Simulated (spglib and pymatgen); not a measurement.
Space group P6/mmm (No. 191); a = 5.087 Å, b = 5.087 Å, c = 17.611 Å, α = 90.00°, β = 90.00°, γ = 120.00°

| atom | site | symmetry | x | y | z |
|---|---|---|---|---|---|
| Nd | 1b | 6/mmm | 0.0000 | 0.0000 | 0.5000 |
| Nd | 2e | 6mm | 0.0000 | 0.0000 | 0.1084 |
| Nd | 2e | 6mm | 0.0000 | 0.0000 | 0.3049 |
| Co | 2d | -6m2 | 0.3333 | 0.6667 | 0.5000 |
| Co | 4h | 3m. | 0.3333 | 0.6667 | 0.1110 |
| Co | 6i | 2mm | 0.5000 | 0.5000 | 0.2234 |
| Co | 6i | 2mm | 0.5000 | 0.5000 | 0.3876 |
| Co | 3f | mmm | 0.0000 | 0.5000 | 0.0000 |
| B | 4h | 3m. | 0.3333 | 0.6667 | 0.3055 |

### Question
How many optical modes are there at Γ, of which symmetry, and which show in IR and Raman spectra?

### Answer
Point group 6/mmm, 30 atoms in the primitive cell, 90 modes. Γ = 6A1g + 5B1g + 2B2g + 8E1g + 5E2g + 9A2u + 3B1u + 5B2u + 12E1u + 5E2u. Acoustic: A2u + E1u. IR active: 8A2u + 11E1u. Raman active: 6A1g + 8E1g + 5E2g. Silent: 5B1g + 2B2g + 3B1u + 5B2u + 5E2u. (Labels as in phonopy's character tables, standard setting.)

### Question
State what symmetry allows for the dielectric, piezoelectric and elastic tensors.

### Answer
- Point group = 6/mmm
- Centre of inversion = yes
- Chiral (Sohncke) group = no
- Spontaneous polarisation = forbidden
- Dielectric tensor = 2 independent; non-zero ε11, ε22, ε33
- Piezoelectric tensor = all zero
- Elastic tensor = 5 independent; non-zero C11, C12, C13, C22, C23, C33, C44, C55, C66

(Cartesian frame: a along x, b in the xy plane; Voigt indices.)

The structure is the DFT-relaxed one (GGA, GGA+U or r2SCAN) of Materials Project entry mp-505807. By spglib and pymatgen, symprec 0.01 Å.
